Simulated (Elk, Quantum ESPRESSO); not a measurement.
A Quantum ESPRESSO input for a self-consistent single point of Ge2W (P1, 3 atoms in the cell) (DFT, LDA (PZ), plane waves, PSlibrary PAW (LDA) pseudopotentials):

```fortran
&control
   calculation = 'scf'
   prefix = 'scf'
   outdir = './tmp'
   pseudo_dir = './'
   tprnfor = .true.
   tstress = .true.
/
&system
   ibrav = 0
   nat = 3
   ntyp = 2
   ecutwfc = 55
   ecutrho = 385
   occupations = 'smearing'
   smearing = 'gauss'
   degauss = 0.0036749
/
&electrons
   conv_thr = 1.0d-10
   mixing_beta = 0.5
/
ATOMIC_SPECIES
Ge    72.6300  Ge.pz-n-kjpaw_psl.1.0.0.UPF
W    183.8400  W.pz-spn-kjpaw_psl.1.0.0.UPF
CELL_PARAMETERS angstrom
  -1.6622900000     1.6622900000     4.0888000000
   1.6622900000    -1.6622900000     4.0888000000
   1.6622900000     1.6622900000    -4.0888000000
ATOMIC_POSITIONS crystal
Ge    0.3688310000    0.3457700000    0.0503320000
Ge    0.6289850000    0.6743890000   -0.0212030000
W     0.0021840000   -0.0201590000   -0.0291290000
K_POINTS automatic
6 6 7  0 0 0
```

Q: Give the Elk input for the same structure, mesh, smearing and functional.

A: One input that does it (others would too):

```
tasks
  0

xctype
  3

rgkmax
  7.5

gmaxvr
  16.0

nxlo
  2

lorbcnd
  .true.

rmtscf
  0.87

lmaxi
  3

stype
  0

swidth
  0.00183747

avec
   -3.1412728397    3.1412728397    7.7267121784
    3.1412728397   -3.1412728397    7.7267121784
    3.1412728397    3.1412728397   -7.7267121784

atoms
  2   : nspecies
  'Ge.in'   : spfname
  2   : natoms; atposl, bfcmt below
  0.3688310000  0.3457700000  0.0503320000    0.0 0.0 0.0
  0.6289850000  0.6743890000  -0.0212030000    0.0 0.0 0.0
  'W.in'   : spfname
  1   : natoms; atposl, bfcmt below
  0.0021840000  -0.0201590000  -0.0291290000    0.0 0.0 0.0

ngridk
  6 6 7
```

Basis settings and potentials, where a program has them, do not carry over. This input uses DFT, LDA (PW92), all-electron FP-LAPW, Elk's shipped species files, APW+lo basis with extra local orbitals. LDA parametrisations can differ slightly between programs.

The starting cell comes from a database of computed structures (which also holds hypothetical and non-ambient phases and stackings), without a prior relaxation at this level. Its atoms were displaced at random from the sites of space group no. 139.
